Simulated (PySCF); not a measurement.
Gas-phase reaction: 3 SbF5 + 2 CF = 3 SbF3 + 2 CF4

Computed with PySCF and rigid-rotor harmonic-oscillator thermochemistry at 1 bar. † marks an energy on the PBE0/def2-TZVP geometry and frequencies; other levels use their own. MP2 and CCSD(T) freeze the core. Open shells (unrestricted): CF (multiplicity 2); the rest are closed-shell singlets. Spin-orbit splitting is ignored; it lowers the true energy and changes the entropy of CF. B3LYP is the form with VWN-RPA correlation. Sb: scalar-relativistic def2 core potential, no spin-orbit coupling. MP2 isn't extrapolated to the basis-set limit. CCSD(T) isn't extrapolated to the basis-set limit.

| level | ΔH°(298 K), kJ |
|---|---|
| B3LYP/def2-TZVP† | ? |
| CCSD(T)/def2-SVP† | -1252 |
| HF/def2-TZVP† | -1000 |
| M06-2X/def2-TZVP† | -1072 |
| MP2/def2-SVP† | ? |
| PBE/def2-TZVP† | -1176 |
| PBE0/def2-TZVP | ? |
| ωB97X-V/def2-TZVP† | ? |

Question: Complete the blanks.

Answer: 
- B3LYP/def2-TZVP†, ΔH°(298 K), kJ: -1164
- MP2/def2-SVP†, ΔH°(298 K), kJ: -1235
- PBE0/def2-TZVP, ΔH°(298 K), kJ: -1181
- ωB97X-V/def2-TZVP†, ΔH°(298 K), kJ: -1111
